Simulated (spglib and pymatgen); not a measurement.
Ba₆In₂NF structure problem

```
CELL_PARAMETERS angstrom
      0.00000     5.63605     5.63605
      5.63605     0.00000     5.63605
      5.63605     5.63605     0.00000
ATOMIC_POSITIONS crystal
  Ba 0.24170 0.75830 0.75830
  Ba 0.75830 0.24170 0.24170
  Ba 0.75830 0.24170 0.75830
  Ba 0.24170 0.75830 0.24170
  Ba 0.75830 0.75830 0.24170
  Ba 0.24170 0.24170 0.75830
  In 0.25000 0.25000 0.25000
  In 0.75000 0.75000 0.75000
  N  0.00000 0.00000 0.00000
  F  0.50000 0.50000 0.50000
```

Question: Give it as an XYZ file.

Answer: 
```xyz
10
Lattice="0.0000 5.6361 5.6361 5.6361 0.0000 5.6361 5.6361 5.6361 0.0000" Properties=species:S:1:pos:R:3 pbc="T T T"
Ba     8.5476     5.6361     5.6361
Ba     2.7245     5.6361     5.6361
Ba     5.6361     8.5476     5.6361
Ba     5.6361     2.7245     5.6361
Ba     5.6361     5.6361     8.5476
Ba     5.6361     5.6361     2.7245
In     2.8180     2.8180     2.8180
In     8.4541     8.4541     8.4541
N      0.0000     0.0000     0.0000
F      5.6361     5.6361     5.6361
```

Structure: Materials Project mp-996942, relaxed with DFT. Analysis: spglib and pymatgen, 0.01 Å.
